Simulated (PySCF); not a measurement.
Gas-phase reaction: 3 GeF2 + CF4 = 3 GeF3 + CF

Computed with PySCF (xtb for GFN2) and rigid-rotor harmonic-oscillator thermochemistry at 1 bar. † marks an energy on the PBE0/def2-TZVP geometry and frequencies; other levels use their own. CCSD(T) freezes the core. Open shells (unrestricted): GeF3 (multiplicity 2), CF (multiplicity 2, electronic degeneracy 4); the rest are closed-shell singlets. GFN2 has no spin-polarisation term. Spin-orbit splitting is ignored; it lowers the true energy and changes the entropy of CF. Ge: all electrons, no relativistic terms. GeF3: computed as isolated molecules; such fragments, hydroxides, amides, oligomers or adducts are transient or little studied in the gas. CCSD(T) isn't extrapolated to the basis-set limit; its ΔH°(298 K) is 541.0 kJ in def2-SVP and 487.3 kJ in def2-TZVPP. The harmonic model lacks anharmonicity and excited electronic states, which grow with temperature; levels with a mode under 35 cm⁻¹ are left out.

ΔH° and ΔS° at 298 K: BLYP/def2-TZVP† 538 kJ, 38 J/K; CCSD(T)/def2-TZVPP† 487 kJ, 38 J/K; GFN2-xTB 934 kJ, 95 J/K; HF/def2-TZVP† 323 kJ, 38 J/K; PBE0/def2-QZVP† 518 kJ, 38 J/K.

Task: With the heat capacities included, give log10 K (1 bar) at 500, 1000, 1200, 1400, 2500 K from BLYP/def2-TZVP†, CCSD(T)/def2-TZVPP†, GFN2-xTB, HF/def2-TZVP†, PBE0/def2-QZVP†.

Result: 
| T (K) | BLYP/def2-TZVP† | CCSD(T)/def2-TZVPP† | GFN2-xTB | HF/def2-TZVP† | PBE0/def2-QZVP† |
|---|---|---|---|---|---|
| 500 | -54.1 | -48.8 | -92.4 | -31.6 | -52.0 |
| 1000 | -25.7 | -23.0 | -43.2 | -14.4 | -24.6 |
| 1200 | -20.9 | -18.7 | -34.9 | -11.5 | -20.0 |
| 1400 | -17.5 | -15.6 | -29.0 | -9.4 | -16.7 |
| 2500 | -8.4 | -7.3 | -13.4 | -3.9 | -8.0 |
